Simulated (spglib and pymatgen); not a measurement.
Simulated powder pattern, Fe Kα, λ = 1.93735 Å (kinematic, ideal powder, no thermal factors, no anomalous dispersion; the 14 strongest lines at most, above 1 %, up to 2θ = 90°):

```json
[
 {"2θ (°)": "16.43", "I/Imax (%)": "36"},
 {"2θ (°)": "27.64", "I/Imax (%)": "18"},
 {"2θ (°)": "33.20", "I/Imax (%)": "23"},
 {"2θ (°)": "36.33", "I/Imax (%)": "100"},
 {"2θ (°)": "38.60", "I/Imax (%)": "18"},
 {"2θ (°)": "40.20", "I/Imax (%)": "30"},
 {"2θ (°)": "41.58", "I/Imax (%)": "13"},
 {"2θ (°)": "42.92", "I/Imax (%)": "38"},
 {"2θ (°)": "43.64", "I/Imax (%)": "31"},
 {"2θ (°)": "44.49", "I/Imax (%)": "22"},
 {"2θ (°)": "52.49", "I/Imax (%)": "19"},
 {"2θ (°)": "54.38", "I/Imax (%)": "25"},
 {"2θ (°)": "60.49", "I/Imax (%)": "13"},
 {"2θ (°)": "60.77", "I/Imax (%)": "31"}
]
```

Task: Pick the candidate that matches the pattern.
(A) CoSn, P6/mmm (No. 191), a = b = 5.2460 Å, c = 4.1876 Å, α = β = 90.00°, γ = 120.00°
(B) TlBr, Cmcm (No. 63), a = 4.4195 Å, b = 12.4445 Å, c = 4.9718 Å, α = β = γ = 90.00°
(C) SnS, Cmcm (No. 63), a = 4.0904 Å, b = 11.7962 Å, c = 4.0903 Å, α = β = γ = 90.00°
(D) SnBr2, Pnma (No. 62), a = 8.7649 Å, b = 4.2395 Å, c = 10.7007 Å, α = β = γ = 90.00°

Result: D, SnBr2, Pnma (No. 62), a = 8.7649 Å, b = 4.2395 Å, c = 10.7007 Å, α = β = γ = 90.00°

Other candidates: SnS, DFT-relaxed, Materials Project mp-559676; CoSn, DFT-relaxed, Materials Project mp-20536; TlBr, DFT-relaxed, Materials Project mp-568949.

Coordinates from mp-29862 of the Materials Project (computed, not measured). By spglib and pymatgen, symprec 0.01 Å.
